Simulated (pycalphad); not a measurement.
Source of the numbers: pycalphad with the COST 507 light-alloy database (1999); pressure 1 atm. The data set is of 1999 and partly superseded. Amounts are mole fractions of atoms.

Question: Give the equilibrium state of Zr-3.65Sn (at.%) at 950 K.

Answer: 
```
T = 950.00 K, P = 101325 Pa, N = 1 mol of atoms
G = -59279 J/mol, H = 10972 J/mol, S = 73.95 J/(mol K)  (SER reference)
chemical potentials (J/mol): Zr -49850, Sn -308169
phase             fraction      x(Zr)      x(Sn)
HCP_A3              0.8679     0.9884     0.0116
SNZR4               0.1321     0.8000     0.2000
```

Question: Give the equilibrium state of Zr-3.65Sn (at.%) at 1200 K.

Answer: 
```
T = 1200.00 K, P = 101325 Pa, N = 1 mol of atoms
G = -79001 J/mol, H = 21425 J/mol, S = 83.69 J/(mol K)  (SER reference)
chemical potentials (J/mol): Zr -69371, Sn -333216
phase             fraction      x(Zr)      x(Sn)
HCP_A3              0.9011     0.9615     0.0385
BCC_A2              0.0989     0.9813     0.0187
```

Database names, with the compositions (at.%) that they take in these runs: SNZR4: Zr 80 Sn 20. BCC_A2 is bcc; HCP_A3 is hcp.
